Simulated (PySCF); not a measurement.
Gas-phase reaction: 2 InCl₂ + Br₂ ⇌ 2 InBr + 2 Cl₂

Energies from PySCF, thermal terms from the rigid-rotor harmonic-oscillator model, ideal gas at 1 bar. † marks an energy on the PBE0/def2-TZVP geometry and frequencies. MP2 and CCSD(T) freeze the core. Open shells (unrestricted): InCl₂ (multiplicity 2); the rest are closed-shell singlets. B3LYP is the form with VWN-RPA correlation. In: scalar-relativistic def2 core potential, no spin-orbit coupling. Br: all electrons, no relativistic terms. InCl₂: computed as isolated molecules; such fragments, hydroxides, amides, oligomers or adducts are transient or little studied in the gas. MP2 isn't extrapolated to the basis-set limit; its ΔH°(298 K) is 233.4 kJ in def2-SVP and 163.3 kJ in def2-TZVPP. CCSD(T) isn't extrapolated to the basis-set limit; its ΔH°(298 K) is 196.3 kJ in def2-SVP and 166.0 kJ in def2-TZVPP. The harmonic model lacks anharmonicity and excited electronic states, which grow with temperature; levels with a mode under 35 cm⁻¹ are left out. Soft modes under 120 cm⁻¹ make the harmonic entropy rough for InCl₂.

ΔH° and ΔS° at 298 K: B3LYP/def2-TZVP† 144 kJ, 92 J/K; BLYP/def2-TZVP† 126 kJ, 92 J/K; CCSD(T)/def2-TZVPP† 166 kJ, 92 J/K; M06-2X/def2-TZVP† 199 kJ, 92 J/K; MP2/def2-SVP† 233 kJ, 92 J/K.

With the heat capacities included, give log10 K (1 bar) at 500, 1200, 1600, 1800, 2000 K from B3LYP/def2-TZVP†, BLYP/def2-TZVP†, CCSD(T)/def2-TZVPP†, M06-2X/def2-TZVP†, MP2/def2-SVP†.


```csv
T (K),B3LYP/def2-TZVP†,BLYP/def2-TZVP†,CCSD(T)/def2-TZVPP†,M06-2X/def2-TZVP†,MP2/def2-SVP†
500,-10.3,-8.4,-12.6,-16.0,-19.6
1200,-1.6,-0.8,-2.6,-4.0,-5.5
1600,-0.1,0.5,-0.8,-1.9,-3.0
1800,0.4,0.9,-0.3,-1.2,-2.2
2000,0.8,1.3,0.2,-0.7,-1.6
```
